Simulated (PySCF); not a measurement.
Gas-phase reaction: 4 BH₂Cl + B → 3 BH₂ + 2 BHCl₂

Computed with PySCF (xtb for GFN2) and rigid-rotor harmonic-oscillator thermochemistry at 1 bar. † marks an energy on the PBE0/def2-TZVP geometry and frequencies; other levels use their own. Open shells (unrestricted): B (multiplicity 2), BH₂ (multiplicity 2); the rest are closed-shell singlets. GFN2 has no spin-polarisation term. Spin-orbit splitting is ignored; it lowers the true energy and changes the entropy of B. BH₂Cl: computed as isolated molecules; such fragments, hydroxides, amides, oligomers or adducts are transient or little studied in the gas.

```json
[
 {"level": "BLYP/def2-TZVP†", "ΔH°(298 K), kJ": "(withheld)"},
 {"level": "GFN2-xTB", "ΔH°(298 K), kJ": "147"},
 {"level": "PBE/def2-SVP", "ΔH°(298 K), kJ": "(withheld)"},
 {"level": "PBE0/def2-SVP†", "ΔH°(298 K), kJ": "(withheld)"},
 {"level": "ωB97M-V/def2-TZVP†", "ΔH°(298 K), kJ": "219"},
 {"level": "ωB97X-V/def2-TZVP†", "ΔH°(298 K), kJ": "212"}
]
```

Complete the blanks.


- BLYP/def2-TZVP†, ΔH°(298 K), kJ: 196
- PBE/def2-SVP, ΔH°(298 K), kJ: 170
- PBE0/def2-SVP†, ΔH°(298 K), kJ: 167
